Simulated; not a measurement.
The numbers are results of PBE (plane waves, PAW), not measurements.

Input of a path-integral MD segment:

Input for a build of the program from before 0.2:
```yaml
crystal:
  lattice:
    - [8.083918, 0.0, 0.0]
    - [0.0, 8.083918, 0.0]
    - [0.0, 0.0, 8.083918]
  atoms:
    - { symbol: Al, position_ang: [0.81167832, 0.52035114, 0.63870505] }
    - { symbol: Al, position_ang: [1.08185703, 2.29993558, 3.09049473] }
    - { symbol: Al, position_ang: [3.02932058, 0.4788856, 2.82840551] }
    - { symbol: Al, position_ang: [3.38255029, 2.30662081, 0.83643448] }
    - { symbol: Al, position_ang: [1.06937178, 0.43474032, 4.81497333] }
    - { symbol: Al, position_ang: [1.19936236, 2.58607726, 6.92404942] }
    - { symbol: Al, position_ang: [3.09345726, 0.29995239, 7.15749405] }
    - { symbol: Al, position_ang: [3.10992197, 2.39863525, 4.90822821] }
    - { symbol: Al, position_ang: [0.87463348, 4.25713281, 1.05437313] }
    - { symbol: Al, position_ang: [0.89629462, 6.56501586, 2.84793802] }
    - { symbol: Al, position_ang: [3.03941692, 4.31914998, 2.73290792] }
    - { symbol: Al, position_ang: [2.92924711, 6.41906691, 1.06779524] }
    - { symbol: Al, position_ang: [0.95483407, 4.57630034, 5.04456483] }
    - { symbol: Al, position_ang: [1.08405524, 6.58379503, 6.90027295] }
    - { symbol: Al, position_ang: [3.01264029, 4.63865643, 6.9423017] }
    - { symbol: Al, position_ang: [2.79980185, 6.44270298, 4.77539598] }
    - { symbol: Al, position_ang: [5.12955998, 0.29791525, 1.11267083] }
    - { symbol: Al, position_ang: [5.13119412, 1.96296978, 2.87405576] }
    - { symbol: Al, position_ang: [7.17625549, 0.31052914, 2.95934994] }
    - { symbol: Al, position_ang: [7.20039755, 2.38811048, 0.86427161] }
    - { symbol: Al, position_ang: [4.92284976, 0.26587582, 5.06185326] }
    - { symbol: Al, position_ang: [5.06720528, 2.48492166, 6.99300107] }
    - { symbol: Al, position_ang: [7.01951375, 0.37936334, 7.07191078] }
    - { symbol: Al, position_ang: [7.16572995, 2.35177591, 5.08436994] }
    - { symbol: Al, position_ang: [5.17601064, 4.26759234, 0.78505318] }
    - { symbol: Al, position_ang: [5.08983879, 6.32069057, 2.82266822] }
    - { symbol: Al, position_ang: [7.09092896, 4.19459708, 3.04004517] }
    - { symbol: Al, position_ang: [7.09950046, 6.37087768, 0.88177565] }
    - { symbol: Al, position_ang: [5.14597469, 4.28254796, 4.89685288] }
    - { symbol: Al, position_ang: [5.19576817, 6.4148251, 6.89103676] }
    - { symbol: Al, position_ang: [7.18123851, 4.66952842, 6.92625852] }
    - { symbol: Al, position_ang: [7.03714891, 6.53978408, 4.89579508] }
kpoints:
  mp_grid: { grid: [1, 1, 1], shift: [0.25, 0.25, 0.25] }
basis:
  ecutwfc: 420
  ecutrho_ratio: 4
  xc_grid: 2
hamiltonian:
  xc: pbe
  pseudopotentials: { kind: paw }
scf:
  occupations: { method: fermi_dirac, width: 0.086 }
  n_bands: 66
  lower_state_search: "off"
md:
  timestep: 2.0
  n_steps: 798
  ensemble: nvt_langevin
  temperature: 600.0
  friction: 0.0108
  initial_velocities: maxwell_boltzmann
  seed: 702451
  beads: auto
  quantum_up_to: 360.0
output:
  stress: true
```

Lines of its output, one a step:

```
3 beads hold the quantum spread of springs up to 360 cm⁻¹ to 0.55 % (root mean square; 1.2 % at the most)
md step     0: t =     0.00 fs  T =   581.3 K  F+E_penalty+E_count = -17196.67744215 eV  E_kin = 2.404236 eV  of the centre of 3 beads  E_kin of the nuclei = 2.481792 eV  beads 0.0000 Å about it  conserved = -17189.74361896 eV  P_inst = 3.4320 GPa  (6 SCF iter…
md step     1: t =     2.00 fs  T =   574.1 K  F+E_penalty+E_count = -17196.64273061 eV  E_kin = 2.374532 eV  of the centre of 3 beads  E_kin of the nuclei = 2.483715 eV  beads 0.0048 Å about it  conserved = -17189.74356687 eV  P_inst = 3.4612 GPa  (15 SCF ite…
md step     2: t =     4.00 fs  T =   583.5 K  F+E_penalty+E_count = -17196.60811840 eV  E_kin = 2.413576 eV  of the centre of 3 beads  E_kin of the nuclei = 2.489078 eV  beads 0.0094 Å about it  conserved = -17189.74350836 eV  P_inst = 3.4931 GPa  (16 SCF ite…
md step     3: t =     6.00 fs  T =   571.1 K  F+E_penalty+E_count = -17196.57112171 eV  E_kin = 2.362187 eV  of the centre of 3 beads  E_kin of the nuclei = 2.496030 eV  beads 0.0133 Å about it  conserved = -17189.74318381 eV  P_inst = 3.5292 GPa  (16 SCF ite…
md step     4: t =     8.00 fs  T =   541.8 K  F+E_penalty+E_count = -17196.53545676 eV  E_kin = 2.241061 eV  of the centre of 3 beads  E_kin of the nuclei = 2.502062 eV  beads 0.0162 Å about it  conserved = -17189.74286468 eV  P_inst = 3.5651 GPa  (16 SCF ite…
md step     5: t =    10.00 fs  T =   519.4 K  F+E_penalty+E_count = -17196.50051855 eV  E_kin = 2.148494 eV  of the centre of 3 beads  E_kin of the nuclei = 2.506784 eV  beads 0.0184 Å about it  conserved = -17189.74276844 eV  P_inst = 3.5986 GPa  (16 SCF ite…
md step     6: t =    12.00 fs  T =   513.9 K  F+E_penalty+E_count = -17196.46536654 eV  E_kin = 2.125758 eV  of the centre of 3 beads  E_kin of the nuclei = 2.511460 eV  beads 0.0200 Å about it  conserved = -17189.74282167 eV  P_inst = 3.6295 GPa  (15 SCF ite…
md step     7: t =    14.00 fs  T =   543.7 K  F+E_penalty+E_count = -17196.43952289 eV  E_kin = 2.248895 eV  of the centre of 3 beads  E_kin of the nuclei = 2.515860 eV  beads 0.0214 Å about it  conserved = -17189.74308674 eV  P_inst = 3.6490 GPa  (18 SCF ite…
md step     8: t =    16.00 fs  T =   544.8 K  F+E_penalty+E_count = -17196.42310780 eV  E_kin = 2.253373 eV  of the centre of 3 beads  E_kin of the nuclei = 2.520064 eV  beads 0.0226 Å about it  conserved = -17189.74318919 eV  P_inst = 3.6591 GPa  (17 SCF ite…
md step     9: t =    18.00 fs  T =   543.1 K  F+E_penalty+E_count = -17196.41310027 eV  E_kin = 2.246387 eV  of the centre of 3 beads  E_kin of the nuclei = 2.524645 eV  beads 0.0236 Å about it  conserved = -17189.74322574 eV  P_inst = 3.6654 GPa  (16 SCF ite…
md step    10: t =    20.00 fs  T =   523.7 K  F+E_penalty+E_count = -17196.40985790 eV  E_kin = 2.166153 eV  of the centre of 3 beads  E_kin of the nuclei = 2.529034 eV  beads 0.0245 Å about it  conserved = -17189.74284091 eV  P_inst = 3.6672 GPa  (16 SCF ite…
md step    11: t =    22.00 fs  T =   563.9 K  F+E_penalty+E_count = -17196.42332825 eV  E_kin = 2.332307 eV  of the centre of 3 beads  E_kin of the nuclei = 2.532738 eV  beads 0.0254 Å about it  conserved = -17189.74349553 eV  P_inst = 3.6559 GPa  (15 SCF ite…
md step    12: t =    24.00 fs  T =   547.0 K  F+E_penalty+E_count = -17196.45019487 eV  E_kin = 2.262625 eV  of the centre of 3 beads  E_kin of the nuclei = 2.537323 eV  beads 0.0265 Å about it  conserved = -17189.74322569 eV  P_inst = 3.6335 GPa  (15 SCF ite…
md step    13: t =    26.00 fs  T =   580.9 K  F+E_penalty+E_count = -17196.49397619 eV  E_kin = 2.402959 eV  of the centre of 3 beads  E_kin of the nuclei = 2.540494 eV  beads 0.0274 Å about it  conserved = -17189.74356136 eV  P_inst = 3.5944 GPa  (15 SCF ite…
md step    14: t =    28.00 fs  T =   581.3 K  F+E_penalty+E_count = -17196.54607257 eV  E_kin = 2.404555 eV  of the centre of 3 beads  E_kin of the nuclei = 2.541063 eV  beads 0.0277 Å about it  conserved = -17189.74339551 eV  P_inst = 3.5472 GPa  (15 SCF ite…
md step    15: t =    30.00 fs  T =   550.6 K  F+E_penalty+E_count = -17196.59287289 eV  E_kin = 2.277252 eV  of the centre of 3 beads  E_kin of the nuclei = 2.540084 eV  beads 0.0277 Å about it  conserved = -17189.74337007 eV  P_inst = 3.5050 GPa  (15 SCF ite…
md step    16: t =    32.00 fs  T =   531.4 K  F+E_penalty+E_count = -17196.64054509 eV  E_kin = 2.198118 eV  of the centre of 3 beads  E_kin of the nuclei = 2.539120 eV  beads 0.0273 Å about it  conserved = -17189.74339932 eV  P_inst = 3.4614 GPa  (15 SCF ite…
md step    17: t =    34.00 fs  T =   529.1 K  F+E_penalty+E_count = -17196.69049720 eV  E_kin = 2.188725 eV  of the centre of 3 beads  E_kin of the nuclei = 2.539234 eV  beads 0.0271 Å about it  conserved = -17189.74373263 eV  P_inst = 3.4163 GPa  (16 SCF ite…
md step    18: t =    36.00 fs  T =   569.5 K  F+E_penalty+E_count = -17196.73751479 eV  E_kin = 2.355558 eV  of the centre of 3 beads  E_kin of the nuclei = 2.539525 eV  beads 0.0269 Å about it  conserved = -17189.74371320 eV  P_inst = 3.3752 GPa  (15 SCF ite…
md step    19: t =    38.00 fs  T =   592.6 K  F+E_penalty+E_count = -17196.77938356 eV  E_kin = 2.451388 eV  of the centre of 3 beads  E_kin of the nuclei = 2.539459 eV  beads 0.0268 Å about it  conserved = -17189.74369608 eV  P_inst = 3.3415 GPa  (16 SCF ite…
md step    20: t =    40.00 fs  T =   591.1 K  F+E_penalty+E_count = -17196.82028180 eV  E_kin = 2.444839 eV  of the centre of 3 beads  E_kin of the nuclei = 2.539357 eV  beads 0.0268 Å about it  conserved = -17189.74398547 eV  P_inst = 3.3096 GPa  (15 SCF ite…
md step    21: t =    42.00 fs  T =   600.8 K  F+E_penalty+E_count = -17196.85525962 eV  E_kin = 2.485077 eV  of the centre of 3 beads  E_kin of the nuclei = 2.538842 eV  beads 0.0268 Å about it  conserved = -17189.74427959 eV  P_inst = 3.2812 GPa  (16 SCF ite…
md step    22: t =    44.00 fs  T =   611.7 K  F+E_penalty+E_count = -17196.88088958 eV  E_kin = 2.530125 eV  of the centre of 3 beads  E_kin of the nuclei = 2.538793 eV  beads 0.0268 Å about it  conserved = -17189.74436935 eV  P_inst = 3.2571 GPa  (15 SCF ite…
md step    23: t =    46.00 fs  T =   596.1 K  F+E_penalty+E_count = -17196.90228735 eV  E_kin = 2.465545 eV  of the centre of 3 beads  E_kin of the nuclei = 2.537994 eV  beads 0.0267 Å about it  conserved = -17189.74418130 eV  P_inst = 3.2320 GPa  (15 SCF ite…
md step    24: t =    48.00 fs  T =   601.1 K  F+E_penalty+E_count = -17196.91599774 eV  E_kin = 2.486294 eV  of the centre of 3 beads  E_kin of the nuclei = 2.537277 eV  beads 0.0266 Å about it  conserved = -17189.74425159 eV  P_inst = 3.2131 GPa  (15 SCF ite…
md step    25: t =    50.00 fs  T =   639.1 K  F+E_penalty+E_count = -17196.92252488 eV  E_kin = 2.643617 eV  of the centre of 3 beads  E_kin of the nuclei = 2.538303 eV  beads 0.0267 Å about it  conserved = -17189.74431684 eV  P_inst = 3.1988 GPa  (15 SCF ite…
md step    26: t =    52.00 fs  T =   686.9 K  F+E_penalty+E_count = -17196.92751155 eV  E_kin = 2.841418 eV  of the centre of 3 beads  E_kin of the nuclei = 2.538628 eV  beads 0.0267 Å about it  conserved = -17189.74464180 eV  P_inst = 3.1839 GPa  (15 SCF ite…
md step    27: t =    54.00 fs  T =   644.1 K  F+E_penalty+E_count = -17196.92387837 eV  E_kin = 2.664391 eV  of the centre of 3 beads  E_kin of the nuclei = 2.537300 eV  beads 0.0264 Å about it  conserved = -17189.74426158 eV  P_inst = 3.1769 GPa  (18 SCF ite…
md step    28: t =    56.00 fs  T =   658.3 K  F+E_penalty+E_count = -17196.90488159 eV  E_kin = 2.723089 eV  of the centre of 3 beads  E_kin of the nuclei = 2.536048 eV  beads 0.0262 Å about it  conserved = -17189.74444235 eV  P_inst = 3.1844 GPa  (16 SCF ite…
md step    29: t =    58.00 fs  T =   680.2 K  F+E_penalty+E_count = -17196.87127882 eV  E_kin = 2.813385 eV  of the centre of 3 beads  E_kin of the nuclei = 2.535984 eV  beads 0.0263 Å about it  conserved = -17189.74463668 eV  P_inst = 3.2052 GPa  (16 SCF ite…
md step    30: t =    60.00 fs  T =   676.8 K  F+E_penalty+E_count = -17196.82463661 eV  E_kin = 2.799399 eV  of the centre of 3 beads  E_kin of the nuclei = 2.538436 eV  beads 0.0270 Å about it  conserved = -17189.74432373 eV  P_inst = 3.2392 GPa  (15 SCF ite…
md step    31: t =    62.00 fs  T =   649.1 K  F+E_penalty+E_count = -17196.77013176 eV  E_kin = 2.685041 eV  of the centre of 3 beads  E_kin of the nuclei = 2.542172 eV  beads 0.0278 Å about it  conserved = -17189.74400173 eV  P_inst = 3.2834 GPa  (16 SCF ite…
md step    32: t =    64.00 fs  T =   666.1 K  F+E_penalty+E_count = -17196.71382538 eV  E_kin = 2.755258 eV  of the centre of 3 beads  E_kin of the nuclei = 2.545142 eV  beads 0.0282 Å about it  conserved = -17189.74409806 eV  P_inst = 3.3305 GPa  (16 SCF ite…
md step    33: t =    66.00 fs  T =   624.9 K  F+E_penalty+E_count = -17196.66089117 eV  E_kin = 2.584688 eV  of the centre of 3 beads  E_kin of the nuclei = 2.547800 eV  beads 0.0284 Å about it  conserved = -17189.74381611 eV  P_inst = 3.3748 GPa  (15 SCF ite…
md step    34: t =
```
